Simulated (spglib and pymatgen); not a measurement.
**Na3ScBr6: one structure**

Space group P-31c (No. 163); a = b = 7.238 Å, c = 13.141 Å, α = β = 90.00°, γ = 120.00°

| atom | site | symmetry | x | y | z |
|---|---|---|---|---|---|
| Na | 4f | 3.. | 0.6667 | 0.3333 | 0.0335 |
| Na | 2a | 3.2 | 0.0000 | 0.0000 | 0.2500 |
| Sc | 2c | 3.2 | 0.3333 | 0.6667 | 0.2500 |
| Br | 12i | 1 | 0.0427 | 0.3640 | 0.1299 |

Problem. Treat the ions as point charges Na +1, Sc +3, Br -1: what are the Madelung potentials and the lattice sum per formula unit?

Solution. Ewald energy -72.40 eV per Na3ScBr6 (-6986 kJ/mol). Potentials: Na (4f) -8.73 V, Na (2a) -8.90 V, Sc (2c) -20.87 V, Br (12i) 9.30 V (zero of potential: the cell average). This is the point-charge term alone, without repulsion, polarisation or covalency.

Coordinates from mp-29417 of the Materials Project (computed, not measured). Worked out with spglib and pymatgen to 0.01 Å.
